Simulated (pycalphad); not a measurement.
Source of the numbers: pycalphad with the COST 507 light-alloy database (1999); pressure 1 atm. These are 1990s assessments: newer ones move some temperatures and phases. Phase fractions are per mole of atoms.

Question: Give the equilibrium state of Cu-75.9Al (at.%) at 570 K.

Answer: ALCU_THETA, fraction 0.726, with 66.9 Al at.%; fcc, fraction 0.274, with 99.80 Al at.%.

Question: Give the equilibrium state of Cu-75.9Al (at.%) at 850 K.

Answer: liquid, fraction 0.948, with 76.3 Al at.%; ALCU_THETA, fraction 0.052, with 67.7 Al at.%.

Database names, with the compositions (at.%) that they take in these runs: ALCU_THETA: Al 67 Cu 32.
